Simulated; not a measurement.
# Habitual settings against a tight run: Cr3Ge (P1, 8 atoms in the cell)

Self-consistent single point.

```
CELL_PARAMETERS angstrom
      4.54939     0.00000     0.00000
      0.00000     4.54939     0.00000
      0.00000     0.00000     4.54939
ATOMIC_POSITIONS crystal
  Cr 0.25399 0.00364 0.50108
  Cr 0.75402 0.00018 0.49790
  Cr 0.51107 0.75563 0.00319
  Cr 0.49351 0.24832 0.00318
  Cr 0.99661 0.49776 0.74854
  Cr 0.99947 0.49615 0.25131
  Ge 0.99600 0.00007 0.99696
  Ge 0.49532 0.49824 0.49783
```

Level of theory: PBEsol, default PAW files made with PBE (plane waves).

Base settings: basis.ecutwfc = 420 eV; kpoints.mp_grid.grid = 4 4 4; hamiltonian.xc = pbesol; hamiltonian.pseudopotentials = {kind: paw} (the program's default PAW files); scf.occupations.method = methfessel_paxton; scf.occupations.width = 0.272 eV.

Tight run (finer mesh or higher cutoff; not a proven limit): basis.ecutwfc: 420 eV → 590 eV; kpoints.mp_grid.grid: 4 4 4 → 6 6 6; scf.convergence.dr2_threshold: default (1e-07 eV) → 1e-09 eV. It gave Fermi level (on the code's own zero) 19.06 eV; pressure -3.16 GPa; largest force (vector length) 0.906 eV/Å.

Quick runs, as changes from the base:
- A: the base itself
- B: scf.occupations.method: methfessel_paxton → cold; scf.occupations.width: 0.272 eV → 0.136 eV
- C: basis.ecutwfc: 420 eV → 295 eV
- D: basis.ecutwfc: 420 eV → 210 eV; kpoints.mp_grid.grid: 4 4 4 → 2 2 2; scf.occupations.method: methfessel_paxton → cold
- E: basis.ecutwfc: 420 eV → 335 eV; kpoints.mp_grid.grid: 4 4 4 → 2 2 2; hamiltonian.xc: pbesol → lda; kpoints.mp_grid.shift: default → 0.5 0.5 0.5 [LDA (PW92)]
- F: basis.ecutwfc: 420 eV → 210 eV

Energies are extrapolated to zero smearing width, which holds to low order in the width alone.

Dashes: energy of E, another energy zero.

† marks runs with another functional, U, potentials or spin treatment: their distance from the tight run is not a convergence error alone.

The count of work is k-points × plane waves × bands × iterations; it is no time. 

Pressures in the table are the program's without its Pulay estimate, at a fixed set of plane waves; the tight run's value above holds the estimate.

The starting cell comes from a database of computed structures (which also holds hypothetical and non-ambient phases and stackings), without a prior relaxation at this level. Its atoms were displaced at random from the sites of space group no. 223. Spin polarisation is off. Without a gap this mesh is coarse (it stands for a supercell whose shortest vector is 18 Å).

```csv
run,energy less tight (meV/atom),pressure less tight (GPa),largest miss in a force vector (eV/Å),count of work / tight
A,4.0,0.18,0.026,0.15
B,5.4,0.18,0.075,0.15
C,297.9,-32.86,0.100,0.088
D,6034.6,-376.24,0.886,0.013
E†,–,-17.85,0.405,0.013
F,5734.3,-363.89,0.321,0.058
```

Among the runs at the tight run's level, the energy misses run from 4.0 to 6034.6 meV/atom.

Keys are those of the program.
